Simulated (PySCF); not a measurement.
C3H7O, doublet, geometry from GFN2-xTB. Base run: DF-SCAN/pcseg-1 in PySCF.

The PySCF input:
```python
from pyscf import gto, scf, dft

mol = gto.M(
    atom='''
C     1.913856   -0.120875   -0.140676
C     0.603811    0.524366   -0.000774
C    -0.561580   -0.507694   -0.001985
O    -1.808062    0.094403    0.220070
H     2.376110   -0.590935    0.705090
H     2.343177   -0.284789   -1.109610
H     0.537033    1.066283    0.946849
H     0.428143    1.224700   -0.822896
H    -0.553347   -1.059240   -0.952184
H    -0.423289   -1.216839    0.816171
H    -1.979858    0.730813   -0.483366
''',
    basis='pcseg-1',
    charge=0,
    spin=1,
    verbose=4,
)

mf = dft.UKS(mol)
mf.xc = 'scan'
mf = mf.density_fit(auxbasis='def2-universal-jkfit')
mf.kernel()
mf.analyze()
```

Variants of this job, named by their change:

| change | ΔE vs base (µEh) | grid points | electrons on the grid |
|---|---|---|---|
| base | 0.0 | 125096 | 32.99992 |
| grids.radi_method = delley | 20.6 | 135248 | 32.99992 |
| grids.atom_grid = (150, 974) | 179 | 894064 | 33.00000 |
| grids.level = 2 | 3370 | 82440 | 32.99992 |
| grids.prune = dft.gen_grid.treutler_prune | 55.3 | 107272 | 32.99993 |
| grids.prune = off | 7.3 | 196304 | 32.99992 |
| grids.atom_grid = (75, 302) | -0.8 | 160304 | 32.99992 |
| grids.atom_grid = (30, 110) | 3012 | 27096 | 32.99854 |
| grids.prune = dft.gen_grid.sg1_prune | 6.1 | 55560 | 33.00024 |
| grids.level = 7 | 194 | 697392 | 33.00000 |
| grids.atom_grid = (99, 590) | 531 | 357672 | 33.00000 |

Open shells are given as the SCF converged; they aren't shown to be the lowest states, and a large step between rows can be another state.
